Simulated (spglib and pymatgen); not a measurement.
```cif
data_Ba4Ce8S20Zn4
_chemical_formula_sum 'Ba4 Ce8 Zn4 S20'
_space_group_name_H-M_alt 'I4/mcm'
_space_group_IT_number 140
_space_group_name_Hall '-I 4 2c'
_cell_length_a 7.87127
_cell_length_b 7.87127
_cell_length_c 13.73949
_cell_angle_alpha 90.000
_cell_angle_beta 90.000
_cell_angle_gamma 90.000
loop_
_atom_site_label
_atom_site_type_symbol
_atom_site_symmetry_multiplicity
_atom_site_Wyckoff_symbol
_atom_site_fract_x
_atom_site_fract_y
_atom_site_fract_z
_atom_site_occupancy
Ba1 Ba 4 a 0.00000 0.00000 0.25000 1
Ce1 Ce 8 h 0.15918 0.34082 0.00000 1
Zn1 Zn 4 b 0.00000 0.50000 0.25000 1
S1 S 16 l 0.34958 0.15042 0.13371 1
S2 S 4 c 0.00000 0.00000 0.00000 1
```

**Question.** How many optical modes are there at Γ, of which symmetry, and which show in IR and Raman spectra?

**Answer.** Point group 4/mmm, 18 atoms in the primitive cell, 54 modes. Γ = 3A1g + 3A2g + 2B1g + 4B2g + 6Eg + 2A1u + 6A2u + 3B1u + B2u + 9Eu. Acoustic: A2u + Eu. IR active: 5A2u + 8Eu. Raman active: 3A1g + 2B1g + 4B2g + 6Eg. Silent: 3A2g + 2A1u + 3B1u + B2u. (Labels as in phonopy's character tables, standard setting.)

The structure is the DFT-relaxed one (GGA, GGA+U or r2SCAN) of Materials Project entry mp-16453. By spglib and pymatgen, symprec 0.01 Å.
